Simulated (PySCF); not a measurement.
Gas-phase reaction: 2 SbH3 + 3 F2 = 2 SbF3 + 6 H

Energies from PySCF (xtb for GFN2), thermal terms from the rigid-rotor harmonic-oscillator model, ideal gas at 1 bar. † marks an energy on the PBE0/def2-TZVP geometry and frequencies; other levels use their own. CCSD(T) freezes the core. Open shells (unrestricted): H (multiplicity 2); the rest are closed-shell singlets. GFN2 has no spin-polarisation term. Sb: scalar-relativistic def2 core potential, no spin-orbit coupling. CCSD(T) isn't extrapolated to the basis-set limit; its ΔH°(298 K) is -480.7 kJ in def2-SVP and -566.9 kJ in def2-TZVPP. The harmonic model lacks anharmonicity and excited electronic states, which grow with temperature; levels with a mode under 35 cm⁻¹ are left out.

```tsv
level	ΔE electronic, kJ	ΔH°(298 K), kJ	ΔS°(298 K), J/K	ΔG°(800 K), kJ
BLYP/def2-TZVP†	-495	-564	223	-765
CCSD(T)/def2-SVP†	-412	-481	223	-682
GFN2-xTB	-187	-244	250	-467
M06-2X/def2-TZVP†	-681	-750	223	-951
ωB97M-V/def2-TZVP†	-549	-618	223	-819
```
ΔH° is lowest at M06-2X/def2-TZVP† and highest at GFN2-xTB. No reference value is set beside these.
